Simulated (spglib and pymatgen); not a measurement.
Space group C2/m (No. 12); a = 13.5008 Å, b = 9.0926 Å, c = 11.5719 Å, α = γ = 90.00°, β = 106.81°

```json
[
 {"atom": "Na", "site": "4g", "symmetry": "2", "x": "0.0000", "y": "0.3010", "z": "0.0000"},
 {"atom": "Na", "site": "4i", "symmetry": "m", "x": "0.1427", "y": "0.5000", "z": "0.2312"},
 {"atom": "Sr", "site": "8j", "symmetry": "1", "x": "0.0294", "y": "0.2218", "z": "0.6859"},
 {"atom": "Sr", "site": "4f", "symmetry": "-1", "x": "0.2500", "y": "0.2500", "z": "0.5000"},
 {"atom": "Sr", "site": "4e", "symmetry": "-1", "x": "0.2500", "y": "0.2500", "z": "0.0000"},
 {"atom": "Al", "site": "4i", "symmetry": "m", "x": "0.3025", "y": "0.0000", "z": "0.2674"},
 {"atom": "Al", "site": "4i", "symmetry": "m", "x": "0.0901", "y": "0.0000", "z": "0.1178"},
 {"atom": "P", "site": "8j", "symmetry": "1", "x": "0.1831", "y": "0.2042", "z": "0.2285"},
 {"atom": "P", "site": "4i", "symmetry": "m", "x": "0.4093", "y": "0.0000", "z": "0.1366"},
 {"atom": "P", "site": "4i", "symmetry": "m", "x": "0.0872", "y": "0.0000", "z": "0.5135"},
 {"atom": "P", "site": "4i", "symmetry": "m", "x": "0.4136", "y": "0.0000", "z": "0.4879"},
 {"atom": "P", "site": "4i", "symmetry": "m", "x": "0.0902", "y": "0.0000", "z": "0.9059"}
]
```

Task: Which lines does a powder of this crystal give with Cu Kα radiation (λ = 1.54184 Å)?

Result: Simulated powder pattern, Cu Kα, λ = 1.54184 Å (kinematic, ideal powder, no thermal factors, no anomalous dispersion; the 30 strongest lines at most, above 1 %, up to 2θ = 90°):

```csv
2θ (°),I/Imax (%),hkl
13.72,14,(-2 0 1)
17.82,18,(-2 0 2)
19.53,47,(020)
23.99,30,(202)
26.41,26,(-4 0 1)
26.56,54,(-2 2 2)
27.61,22,(400)
31.06,28,(-4 0 3)
31.12,90,(222)
31.17,48,(-2 2 3)
31.18,15,(203)
31.21,49,(023)
31.24,36,(-2 0 4)
32.33,24,(004)
33.05,17,(-4 2 1)
34.04,100,(420)
34.08,31,(-4 2 2)
36.96,17,(-4 2 3)
37.06,18,(223)
37.11,24,(-2 2 4)
38.05,18,(024)
39.65,54,(040)
49.65,22,(602)
49.72,20,(-6 2 4)
51.32,14,(-2 4 4)
53.36,13,(424)
53.48,16,(-4 2 6)
53.57,13,(026)
58.32,14,(-8 2 2)
65.33,14,(642)
```

Structure: Materials Project mp-620652, relaxed with DFT. Analysis: spglib and pymatgen, 0.01 Å.
